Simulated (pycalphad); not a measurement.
**Effect of Sn content in Al-Sn**

Computed with pycalphad from the COST 507 light-alloy database (1999), at 1 atm. The database dates from 1999; later assessments differ in places, in temperatures and in the compounds included. Phase fractions are per mole of atoms.

```json
[
 {"alloy": "Al-15.25Sn (wt.%)", "liquidus (K)": "911", "first solid": "fcc", "solidus (K)": "502", "phases at 420 K": "fcc 0.96, bct (Sn) 0.04"},
 {"alloy": "Al-45.04Sn (wt.%)", "liquidus (K)": "876", "first solid": "fcc", "solidus (K)": "502", "phases at 420 K": "fcc 0.84, bct (Sn) 0.16"},
 {"alloy": "Al-57.54Sn (wt.%)", "liquidus (K)": "867", "first solid": "fcc", "solidus (K)": "502", "phases at 420 K": "fcc 0.76, bct (Sn) 0.24"},
 {"alloy": "Al-66.82Sn (wt.%)", "liquidus (K)": "862", "first solid": "fcc", "solidus (K)": "502", "phases at 420 K": "fcc 0.69, bct (Sn) 0.31"},
 {"alloy": "Al-88.13Sn (wt.%)", "liquidus (K)": "814", "first solid": "fcc", "solidus (K)": "502", "phases at 420 K": "bct (Sn) 0.63, fcc 0.37"}
]
```
